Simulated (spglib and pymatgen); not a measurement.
```cif
data_Ca12O28Ru8
_chemical_formula_sum 'Ca12 Ru8 O28'
_space_group_name_H-M_alt 'Cmc21'
_space_group_IT_number 36
_space_group_name_Hall 'C 2c -2'
_cell_length_a 19.52001
_cell_length_b 5.37691
_cell_length_c 5.55600
_cell_angle_alpha 90.000
_cell_angle_beta 90.000
_cell_angle_gamma 90.000
loop_
_atom_site_label
_atom_site_type_symbol
_atom_site_symmetry_multiplicity
_atom_site_Wyckoff_symbol
_atom_site_fract_x
_atom_site_fract_y
_atom_site_fract_z
_atom_site_occupancy
Ca1 Ca 8 b 0.18841 0.25624 0.19393 1
Ca2 Ca 4 a 0.00000 0.26611 0.30876 1
Ru1 Ru 8 b 0.40129 0.25256 0.24938 1
O1 O 8 b 0.11662 0.04958 0.45492 1
O2 O 8 b 0.08067 0.44802 0.04866 1
O3 O 4 a 0.00000 0.16301 0.72943 1
O4 O 8 b 0.30144 0.18068 0.26997 1
```

Q: With the formal charges Ca +2, Ru +4, O -2, give the electrostatic site potentials and the Ewald energy per formula unit.

A: Ewald energy -405.26 eV per Ca3Ru2O7 (-39102 kJ/mol). Potentials: Ca (8b) -22.46 V, Ca (4a) -20.31 V, Ru (8b) -43.28 V, O (8b at 0.117, 0.050, 0.455) 24.73 V, O (8b at 0.081, 0.448, 0.049) 25.18 V, O (4a) 25.39 V, O (8b at 0.301, 0.181, 0.270) 20.85 V (zero of potential: the cell average). This is the point-charge term alone, without repulsion, polarisation or covalency.

The structure is the DFT-relaxed one (GGA, GGA+U or r2SCAN) of Materials Project entry mp-3258. (spglib and pymatgen; tolerance 0.01 Å.)
